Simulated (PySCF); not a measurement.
Gas-phase reaction: 6 HCHO (formaldehyde) + C6H6 = 3 HCOOH + 3 C3H4 (propyne)

Computed with PySCF and rigid-rotor harmonic-oscillator thermochemistry at 1 bar. The comparison is the NASA 1993 polynomial table, which mixes measured and estimated data. † marks an energy on the PBE0/def2-TZVP geometry and frequencies; other levels use their own. CCSD(T) freezes the core. 6-31G* has spherical d functions here. All species are closed-shell singlets. B3LYP is the form with VWN-RPA correlation. CCSD(T) isn't extrapolated to the basis-set limit. The harmonic model lacks anharmonicity and excited electronic states, which grow with temperature; levels with a mode under 35 cm⁻¹ are left out. Internal rotation in HCOOH is treated as a harmonic vibration of one conformer, which makes the entropy rough.

log10 K (1 bar standard state):

```json
[
 {"T (K)": "800", "table": "-3.2", "B3LYP/6-31G*": "-9.7", "CCSD(T)/def2-SVP†": "-8.1", "HF/def2-TZVP†": "-6.9", "ωB97M-V/def2-TZVP†": "-4.7", "ωB97X-V/def2-TZVP†": "-5.8"},
 {"T (K)": "1000", "table": "-3.1", "B3LYP/6-31G*": "-8.4", "CCSD(T)/def2-SVP†": "-7.2", "HF/def2-TZVP†": "-6.2", "ωB97M-V/def2-TZVP†": "-4.5", "ωB97X-V/def2-TZVP†": "-5.3"},
 {"T (K)": "1200", "table": "-3.0", "B3LYP/6-31G*": "-7.5", "CCSD(T)/def2-SVP†": "-6.6", "HF/def2-TZVP†": "-5.7", "ωB97M-V/def2-TZVP†": "-4.3", "ωB97X-V/def2-TZVP†": "-5.0"},
 {"T (K)": "1800", "table": "-2.7", "B3LYP/6-31G*": "-6.0", "CCSD(T)/def2-SVP†": "-5.4", "HF/def2-TZVP†": "-4.9", "ωB97M-V/def2-TZVP†": "-3.9", "ωB97X-V/def2-TZVP†": "-4.4"},
 {"T (K)": "2000", "table": "-2.6", "B3LYP/6-31G*": "-5.6", "CCSD(T)/def2-SVP†": "-5.2", "HF/def2-TZVP†": "-4.7", "ωB97M-V/def2-TZVP†": "-3.8", "ωB97X-V/def2-TZVP†": "-4.3"}
]
```
Ten kJ in ΔG° is worth 0.65 decades in K at 800 K and 0.26 at 2000 K.
